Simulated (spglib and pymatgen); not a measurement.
```cif
data_Sm12Tl20
_chemical_formula_sum 'Sm12 Tl20'
_space_group_name_H-M_alt 'Cmcm'
_space_group_IT_number 63
_space_group_name_Hall '-C 2c 2'
_cell_length_a 10.41592
_cell_length_b 8.28518
_cell_length_c 10.55022
_cell_angle_alpha 90.000
_cell_angle_beta 90.000
_cell_angle_gamma 90.000
loop_
_atom_site_label
_atom_site_type_symbol
_atom_site_symmetry_multiplicity
_atom_site_Wyckoff_symbol
_atom_site_fract_x
_atom_site_fract_y
_atom_site_fract_z
_atom_site_occupancy
Sm1 Sm 4 c 0.00000 0.62529 0.25000 1
Sm2 Sm 8 e 0.20204 0.00000 0.00000 1
Tl1 Tl 4 c 0.00000 0.00270 0.25000 1
Tl2 Tl 8 f 0.00000 0.30584 0.04976 1
Tl3 Tl 8 g 0.22633 0.28498 0.25000 1
```

### Question
Describe the stacking of atomic layers parallel to (100) and the surface mesh of an ideal cut.

### Answer
Surface mesh 8.285 Å × 10.550 Å, angle 90.0°, area 87.41 Å². The stacking repeats (up to a lateral shift) every 5.208 Å. Layers (atoms within 0.1 Å grouped), per mesh:

```tsv
layer	height (Å)	atoms	gap to next (Å)
1	0.00	Sm2	0.25
2	0.25	Tl2	0.49
3	0.75	Tl2	0.25
4	1.00	Sm2	2.10
5	3.10	Sm2 Tl6	2.10
```

Coordinates from mp-1106334 of the Materials Project (computed, not measured). By spglib and pymatgen, symprec 0.01 Å.
